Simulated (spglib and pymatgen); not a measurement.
Space group Pnma (No. 62); a = 6.716 Å, b = 4.256 Å, c = 7.704 Å, α = β = γ = 90.00°

| atom | site | symmetry | x | y | z |
|---|---|---|---|---|---|
| Er | 4c | .m. | 0.0280 | 0.7500 | 0.3136 |
| Ga | 4c | .m. | 0.3486 | 0.2500 | 0.4339 |
| Rh | 4c | .m. | 0.2340 | 0.2500 | 0.1145 |

The cell is strained by +2 % along [100]; perpendicular directions and fractional coordinates are kept.

Q: Give the symmetry of the changed crystal and its independent sites.

A: Orthorhombic, point group mmm (order 8, from 8), Pearson symbol oP12. (No energy is implied.) Sites in one of the equivalent settings:

Space group Pnma (No. 62); a = 6.850 Å, b = 4.256 Å, c = 7.704 Å, α = 90.00°, β = 90.00°, γ = 90.00°

```json
[
 {"atom": "Er", "site": "4c", "symmetry": ".m.", "x": "0.0280", "y": "0.7500", "z": "0.3136"},
 {"atom": "Ga", "site": "4c", "symmetry": ".m.", "x": "0.3486", "y": "0.2500", "z": "0.4339"},
 {"atom": "Rh", "site": "4c", "symmetry": ".m.", "x": "0.2340", "y": "0.2500", "z": "0.1145"}
]
```

Coordinates from mp-1103035 of the Materials Project (computed, not measured). Worked out with spglib and pymatgen to 0.01 Å.
